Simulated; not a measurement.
Unnamed-code run on CdS (P3m1, 4 atoms in the cell): self-consistent single point.

Computed with PBEsol, PAW files made with PBE (plane waves; the unnamed code).

```
CELL_PARAMETERS angstrom
      2.07621    -3.59610     0.00000
      2.07621     3.59610     0.00000
      0.00000     0.00000     6.74016
ATOMIC_POSITIONS crystal
  Cd 0.66667 0.33333 0.50742
  Cd 0.33333 0.66667 0.00000
  S  0.66667 0.33333 0.87700
  S  0.33333 0.66667 0.37700
```

Reference input (self-consistent single point, DFT, PBEsol, plane waves, PAW files made with PBE): basis.ecutwfc = 420 eV; kpoints.mp_grid.grid = 7 7 4; hamiltonian.xc = pbesol; hamiltonian.pseudopotentials = {kind: paw} (the program's default PAW files); scf.occupations.method = fermi_dirac; scf.occupations.width = 0.02 eV. This run's input differs from it in these lines:

Input for the unnamed code:
```diff
@@ -12,3 +12,3 @@
 basis:
-  ecutwfc: 420.0 eV
+  ecutwfc: 250.0 eV
 kpoints:
```

Output (repeated stretches shortened):

```
SCF iter   1: F=—  HF=-18138.576548 eV  |F-HF|=—  |Δ(HF+E_count)|=         —  Δρ=2.58e-2  dr2=4.19e-1  ethr=3.10e-3  ⟨swp⟩=6.7  Hψ=3827  notcnv=0
all-band conjugate gradients solve this SCF's bands
preconditioner: auto → Resta (q_TF=auto, 2.444 Å⁻¹)
SCF iter   2: F=—  HF=-18138.525545 eV  |F-HF|=—  |Δ(HF+E_count)|=   5.10e-2  Δρ=1.49e-2  dr2=1.44e-1  ethr=8.05e-4  ⟨swp⟩=1.1  Hψ=1125  notcnv=0  defer=16
   [... lines left out ...]
SCF iter   5: F=—  HF=-18138.511536 eV  |F-HF|=—  |Δ(HF+E_count)|=   9.04e-4  Δρ=2.45e-4  dr2=5.62e-5  ethr=1.34e-6  ⟨swp⟩=2.4  Hψ=1456  notcnv=0  defer=48
SCF iter   6: F=—  HF=-18138.511892 eV  |F-HF|=—  |Δ(HF+E_count)|=   3.56e-4  Δρ=7.94e-5  dr2=7.71e-6  ethr=1.08e-7  ⟨swp⟩=2.6  Hψ=1524  notcnv=0  defer=48
SCF iter   7: F=—  HF=-18138.511906 eV  |F-HF|=—  |Δ(HF+E_count)|=   1.44e-5  Δρ=2.47e-5  dr2=5.97e-7  ethr=1.48e-8  ⟨swp⟩=2.0  Hψ=1357  notcnv=0  defer=48
SCF iter   8: F=-18138.511907 eV  HF=-18138.511907 eV  |F-HF|=5.18e-8  |Δ(HF+E_count)|=   6.47e-7  Δρ=5.51e-6  dr2=3.62e-8  ethr=1.92e-10  ⟨swp⟩=10.2  Hψ=4210  notcnv=0
SCF 1 converged in 8 iterations: F = -18138.511907 eV  dr2 = 3.62e-8
Free energy (F): -18138.511907 eV
Internal energy: -18138.511907 eV  (E = F + TS)
E sigma→0 (E₀):  -18138.511907 eV
Fermi energy:    7.138462 eV
--- Forces (eV/Å), atoms counted from 1 ---
  atom   1  Cd    -0.00000000     0.00000000    -0.34661134
  atom   2  Cd     0.00000000    -0.00000000     0.08799592
  atom   3  S      0.00000000     0.00000000     0.19766972
  atom   4  S      0.00000000    -0.00000000     0.06091333
--- Stress (GPa, compression-positive) ---
       -1.202853       0.000000       0.000000
        0.000000      -1.202853       0.000000
        0.000000       0.000000      -0.134327
  P = ⅓ Tr σ = -0.8467 GPa (-8.467 kbar)
  The stress holds the Pulay correction. Without it, at fixed plane waves, as pw.x and ABINIT print it: P = -25.6458 GPa
```

The run converged in 8 iterations. Against the reference run the free energy rises by 514 meV/atom, the pressure goes from -1.03 to -0.85 GPa, the largest force hardly changes (0.339 to 0.347 eV/Å) and the gap on the mesh goes from 1.041 to 1.099 eV.

The starting cell has typed, rounded lattice constants, without a prior relaxation at this level. Its lattice was rescaled by up to half a per cent. One atom was moved a little off its site on purpose. The unnamed code's pressure includes its estimate of the finite-basis (Pulay) stress. Without the estimate this run gives -25.65 GPa. The cutoff lies below the one recommended for these files.
